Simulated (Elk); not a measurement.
**Variants of one calculation on MgZn (Pm-3m, 2 atoms in the cell)**

```
CELL_PARAMETERS angstrom
      3.28609     0.00000     0.00000
      0.00000     3.28609     0.00000
      0.00000     0.00000     3.28609
ATOMIC_POSITIONS crystal
  Mg 0.00000 0.00000 0.00000
  Zn 0.50000 0.50000 0.50000
```

Base run A: LDA (PW92), all-electron FP-LAPW, Elk's shipped species files, APW+lo basis with extra local orbitals (Elk), self-consistent single point.

Its settings: rgkmax = 8; stype = 0; swidth = 0.00183747 Ha; ngridk = 10 10 10; tforce = true; gmaxvr = 18 1/bohr; lmaxapw = 10; lmaxo = 8; nxlo = 2; lorbcnd = true; lradstp = 2; nrmtscf = 2; lmaxi = 4; maxscl = 100.

The starting cell comes from a database of computed structures (which also holds hypothetical and non-ambient phases and stackings), without a prior relaxation at this level. Its lattice was rescaled by a random factor within 2.5 % of one. Values depend on the basis (sphere radii, cutoffs, local orbitals), which need not be converged.

ΔE is the total energy (no entropy term) per atom less that of run A. A dash stands where there is no value to compare (another energy zero or no entropy term, no result, no spin, no clean gap, or a mesh too coarse for one). 

Runs:
- B: lattice scaled by 1.015
- C: rgkmax: 8 → 6.2
- D: epspot: default → 3.7e-14 Ha; epsengy: default → 3.7e-12 Ha
- E: ngridk: 10 10 10 → 5 5 5
- F: ngridk: 10 10 10 → 7 7 7; vkloff: default → 0.5 0.5 0.5
- G: gmaxvr: 18 1/bohr → 12 1/bohr
- H: mixsdb: default → 12
- I: mixtype: default → 1; beta0: default → 0.1
- J: isgkmax: default → 1
- K: stype: 0 → default; swidth: 0.00183747 Ha → default; tempk: default → 100 K

| run | ΔE (meV/atom) | k-points | basis size | ending |
|---|---|---|---|---|
| A | 0.00 | 56 | 394 | converged |
| B | 26.0 | 56 | 399 | converged |
| C | 227.5 | 56 | 303 | converged |
| D | – | 56 | 394 | not converged |
| E | -28.1 | 10 | 393 | converged |
| F | 19.7 | 20 | 393 | converged |
| G | -0.02 | 56 | 394 | converged |
| H | -0.03 | 56 | 394 | converged |
| I | -0.07 | 56 | 394 | converged |
| J | -7.6 | 56 | 423 | converged |
| K | – | 56 | 394 | converged |

Run B against A: The total energy goes up by 26.0 meV/atom.

Run J against A: The total energy goes down by 7.6 meV/atom.

Run H against A: The total energy hardly moves (within 1 meV/atom).
